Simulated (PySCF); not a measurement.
Gas-phase reaction: 5 SbCl3 + 3 Br2 = 2 SbBr3 + 3 SbCl5

Energies from PySCF, thermal terms from the rigid-rotor harmonic-oscillator model, ideal gas at 1 bar. † marks an energy on the PBE0/def2-TZVP geometry and frequencies. CCSD(T) freezes the core. All species are closed-shell singlets. B3LYP is the form with VWN-RPA correlation. Sb: scalar-relativistic def2 core potential, no spin-orbit coupling. Br: all electrons, no relativistic terms. CCSD(T) isn't extrapolated to the basis-set limit. The harmonic model lacks anharmonicity and excited electronic states, which grow with temperature; levels with a mode under 35 cm⁻¹ are left out. Soft modes under 120 cm⁻¹ make the harmonic entropy rough for SbCl3, SbBr3, SbCl5.

ΔH° and ΔS° at 298 K: B3LYP/def2-TZVP† 65 kJ, -467 J/K; BLYP/def2-TZVP† 114 kJ, -467 J/K; CCSD(T)/def2-SVP† -100 kJ, -467 J/K; HF/def2-TZVP† 38 kJ, -467 J/K.

With the heat capacities included, give log10 K (1 bar) at 600, 1000, 1200, 1400, 2000 K from B3LYP/def2-TZVP†, BLYP/def2-TZVP†, CCSD(T)/def2-SVP†, HF/def2-TZVP†.


| T (K) | B3LYP/def2-TZVP† | BLYP/def2-TZVP† | CCSD(T)/def2-SVP† | HF/def2-TZVP† |
|---|---|---|---|---|
| 600 | -29.7 | -33.9 | -15.3 | -27.4 |
| 1000 | -26.9 | -29.4 | -18.2 | -25.5 |
| 1200 | -26.0 | -28.2 | -18.8 | -24.9 |
| 1400 | -25.4 | -27.2 | -19.2 | -24.4 |
| 2000 | -24.1 | -25.4 | -19.8 | -23.4 |
